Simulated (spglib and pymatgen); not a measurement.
Simulated powder pattern, Fe Kα, λ = 1.93735 Å (kinematic, ideal powder, no thermal factors, no anomalous dispersion; the 14 strongest lines at most, above 1 %, up to 2θ = 90°):

| 2θ (°) | I/Imax (%) |
|---|---|
| 23.46 | 18 |
| 38.20 | 55 |
| 39.19 | 19 |
| 44.77 | 35 |
| 44.89 | 100 |
| 45.09 | 54 |
| 45.86 | 81 |
| 46.73 | 17 |
| 55.52 | 26 |
| 73.82 | 21 |
| 75.02 | 27 |
| 80.53 | 21 |
| 81.75 | 79 |
| 84.26 | 19 |

Pick the candidate that matches the pattern.
(A) PrGaO3, Pnma (No. 62), a = 5.6095 Å, b = 7.8372 Å, c = 5.5086 Å, α = β = γ = 90.00°
(B) Ga2FeO4, Imma (No. 74), a = 5.7763 Å, b = 5.9952 Å, c = 8.4279 Å, α = β = γ = 90.00°
(C) FePO4, P3₁21 (No. 152), a = b = 5.0492 Å, c = 11.2724 Å, α = β = 90.00°, γ = 120.00°
(D) GaPO4, P3₁21 (No. 152), a = b = 4.8963 Å, c = 11.0897 Å, α = β = 90.00°, γ = 120.00°

B, Ga2FeO4, Imma (No. 74), a = 5.7763 Å, b = 5.9952 Å, c = 8.4279 Å, α = β = γ = 90.00°

Other candidates: FePO4, DFT-relaxed, Materials Project mp-19109; PrGaO3, DFT-relaxed, Materials Project mp-4535; GaPO4, DFT-relaxed, Materials Project mp-4122.

The structure is the DFT-relaxed one (GGA, GGA+U or r2SCAN) of Materials Project entry mp-690544. Analysis: spglib and pymatgen, 0.01 Å.
